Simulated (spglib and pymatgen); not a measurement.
**PrInPt4 structure problem**

PrInPt$_{4}$: cubic, a = 7.6787 Å, b = 7.6787 Å, c = 7.6787 Å, α = 90.00°, β = 90.00°, γ = 90.00°.

### Question
Give the spacings of the planes (-2 3 3) and (120) and the angle between them.

### Answer
d(-2 3 3) = 1.637 Å, d(120) = 3.434 Å, angle between normals 67.6°; both lie in the zone [-6 3 -7].

### Question
Give the spacings of the planes (212) and (2 1 -2) and the angle between them.

### Answer
d(212) = 2.560 Å, d(2 1 -2) = 2.560 Å, angle between normals 83.6°; both lie in the zone [-1 2 0].

### Question
Compute d for (3 -2 -1) and (3 -1 2) and their interplanar angle.

### Answer
d(3 -2 -1) = 2.052 Å, d(3 -1 2) = 2.052 Å, angle between normals 50.0°; both lie in the zone [-5 -9 3].

Structure: Materials Project mp-1077228, relaxed with DFT. (spglib and pymatgen; tolerance 0.01 Å.)
